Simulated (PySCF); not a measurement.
Gas-phase reaction: 2 Al + 2 NH3 + 3 HCl = AlCl3.NH3 + AlH3.NH3

Energies from PySCF, thermal terms from the rigid-rotor harmonic-oscillator model, ideal gas at 1 bar. † marks an energy on the PBE0/def2-TZVP geometry and frequencies; other levels use their own. CCSD(T) freezes the core. 6-31G* has spherical d functions here. Open shells (unrestricted): Al (multiplicity 2); the rest are closed-shell singlets. Spin-orbit splitting is ignored; it lowers the true energy and changes the entropy of Al. B3LYP is the form with VWN-RPA correlation. Adducts (AlCl3.NH3, AlH3.NH3) have no counterpoise correction, and HF, PBE, BLYP, B3LYP and PBE0 lack dispersion. AlH3.NH3: computed as isolated molecules; such fragments, hydroxides, amides, oligomers or adducts are transient or little studied in the gas. CCSD(T) isn't extrapolated to the basis-set limit.

PBE0/def2-TZVP gives ΔH°(298 K) = -1102 kJ.

**Question.** What do PBE0/def2-QZVP†, B3LYP/6-31G*, CCSD(T)/def2-SVP† give?

**Answer.** PBE0/def2-QZVP†: -1087 kJ; B3LYP/6-31G*: -1119 kJ; CCSD(T)/def2-SVP†: -1117 kJ. For scale, ΔH°(298 K) is -1102 kJ at this level, -1142 kJ at ωB97M-V/def2-TZVP†, and runs from -1645 to -1009 kJ over the 19 levels computed († marks an energy on the PBE0/def2-TZVP geometry).
